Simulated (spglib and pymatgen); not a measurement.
LiCr(MoO4)2: a form to analyse

```cif
data_Cr2Li2Mo4O16
_chemical_formula_sum 'Li2 Cr2 Mo4 O16'
_space_group_name_H-M_alt 'P-1'
_space_group_IT_number 2
_space_group_name_Hall '-P 1'
_cell_length_a 6.82556
_cell_length_b 7.23754
_cell_length_c 7.52799
_cell_angle_alpha 91.450
_cell_angle_beta 110.334
_cell_angle_gamma 104.894
loop_
_atom_site_label
_atom_site_type_symbol
_atom_site_symmetry_multiplicity
_atom_site_Wyckoff_symbol
_atom_site_fract_x
_atom_site_fract_y
_atom_site_fract_z
_atom_site_occupancy
Li1 Li 2 i 0.26990 0.95070 0.24540 1
Cr1 Cr 2 i 0.08880 0.39950 0.67780 1
Mo1 Mo 2 i 0.32510 0.47050 0.21170 1
Mo2 Mo 2 i 0.83190 0.07560 0.28330 1
O1 O 2 i 0.07140 0.66090 0.60780 1
O2 O 2 i 0.75320 0.07940 0.03810 1
O3 O 2 i 0.38330 0.44510 0.65970 1
O4 O 2 i 0.74500 0.53320 0.04150 1
O5 O 2 i 0.01700 0.11220 0.66210 1
O6 O 2 i 0.19330 0.63390 0.28140 1
O7 O 2 i 0.22430 0.23160 0.25260 1
O8 O 2 i 0.40920 0.01660 0.67590 1
```

Q: With the formal charges Li +1, Cr +3, Mo +6, O -2, give the electrostatic site potentials and the Ewald energy per formula unit.

A: Ewald energy -625.75 eV per LiCr(MoO4)2 (-60376 kJ/mol). Potentials: Li (2i) -20.43 V, Cr (2i) -35.87 V, Mo (2i at 0.325, 0.471, 0.212) -57.60 V, Mo (2i at 0.832, 0.076, 0.283) -58.61 V, O (2i at 0.071, 0.661, 0.608) 28.02 V, O (2i at 0.753, 0.079, 0.038) 24.42 V, O (2i at 0.383, 0.445, 0.660) 27.85 V, O (2i at 0.745, 0.533, 0.042) 28.56 V, O (2i at 0.017, 0.112, 0.662) 27.80 V, O (2i at 0.193, 0.634, 0.281) 26.20 V, O (2i at 0.224, 0.232, 0.253) 26.71 V, O (2i at 0.409, 0.017, 0.676) 23.54 V (zero of potential: the cell average). This is the point-charge term alone, without repulsion, polarisation or covalency.

Coordinates from mp-1191696 of the Materials Project (computed, not measured). (spglib and pymatgen; tolerance 0.01 Å.)
